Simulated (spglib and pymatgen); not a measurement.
**Sb2Br9 structure problem**

A powder of Sb₂Br₉ is trigonal.

Simulated powder pattern, Cu Kα, λ = 1.54184 Å (kinematic, ideal powder, no thermal factors, no anomalous dispersion; the 18 strongest lines at most, above 1 %, up to 2θ = 90°):

```
2θ (°)  I/Imax (%)
------  ----------
13.12           13
16.22          100
28.13           26
28.73          8.2
32.77           61
36.53           23
37.01           20
46.63           22
47.42           22
49.69           10
50.06          8.7
55.69          6.9
58.16           11
60.64          6.6
68.69          6.8
77.62          9.4
78.80          8.1
87.12          7.2
```

Q: Assign Miller indices and find the cell.

A: Centring P, a = b = 7.792 Å, c = 9.321 Å, α = β = 90.00°, γ = 120.00°. Lines: 13.12° (1 0 -1 0), 16.22° (1 0 -1 1)+(0 1 -1 1), 28.13° (0 2 -2 1)+(2 0 -2 1), 28.73° (0003), 32.77° (2 0 -2 2)+(0 2 -2 2), 36.53° (2 1 -3 1)+(1 2 -3 1), 37.01° (1 1 -2 3), 46.63° (2 2 -4 0), 47.42° (0 2 -2 4)+(2 0 -2 4), 49.69° (1 3 -4 1)+(3 1 -4 1), 50.06° (3 0 -3 3)+(0 3 -3 3), 55.69° (2 2 -4 3), 58.16° (0 4 -4 2)+(4 0 -4 2), 60.64° (3 2 -5 1)+(2 3 -5 1), 68.69° (4 0 -4 4)+(0 4 -4 4), 77.62° (4 2 -6 2)+(2 4 -6 2), 78.80° (2 2 -4 6), 87.12° (2 4 -6 4)+(4 2 -6 4). The structure behind the pattern has space group P-3m1 (No. 164); the lines alone need not fix it.

Coordinates from mp-1103073 of the Materials Project (computed, not measured). Worked out with spglib and pymatgen to 0.01 Å.
